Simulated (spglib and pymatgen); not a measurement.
**InSnCl3 in R-3**

Space group R-3, hexagonal axes (No. 148); a = 7.9744 Å, b = 7.9744 Å, c = 20.1164 Å, α = 90.00°, β = 90.00°, γ = 120.00°

| atom | site | symmetry | x | y | z |
|---|---|---|---|---|---|
| In | 6c | 3. | 0.0000 | 0.0000 | 0.1387 |
| Sn | 6c | 3. | 0.0000 | 0.0000 | 0.3362 |
| Cl | 18f | 1 | 0.0085 | 0.2688 | 0.2565 |

Task: Generate every atomic position in the conventional cell.

Result: 30 atoms, in fractional coordinates:

```tsv
atom	x	y	z
In	0.0000	0.0000	0.1387
In	0.0000	0.0000	0.8613
In	0.3333	0.6667	0.5280
In	0.3333	0.6667	0.8054
In	0.6667	0.3333	0.1946
In	0.6667	0.3333	0.4720
Sn	0.0000	0.0000	0.3362
Sn	0.0000	0.0000	0.6638
Sn	0.3333	0.6667	0.0029
Sn	0.3333	0.6667	0.3305
Sn	0.6667	0.3333	0.6695
Sn	0.6667	0.3333	0.9971
Cl	0.0085	0.2688	0.2565
Cl	0.0645	0.4064	0.9232
Cl	0.0730	0.6752	0.4102
Cl	0.2603	0.9915	0.2565
Cl	0.2688	0.2603	0.7435
Cl	0.3248	0.3979	0.4102
Cl	0.3418	0.9355	0.9232
Cl	0.3979	0.0730	0.5898
Cl	0.4064	0.3418	0.0768
Cl	0.5936	0.6582	0.9232
Cl	0.6021	0.9270	0.4102
Cl	0.6582	0.0645	0.0768
Cl	0.6752	0.6021	0.5898
Cl	0.7312	0.7397	0.2565
Cl	0.7397	0.0085	0.7435
Cl	0.9270	0.3248	0.5898
Cl	0.9355	0.5936	0.0768
Cl	0.9915	0.7312	0.7435
```

Structure: Materials Project mp-998567, relaxed with DFT. (spglib and pymatgen; tolerance 0.01 Å.)
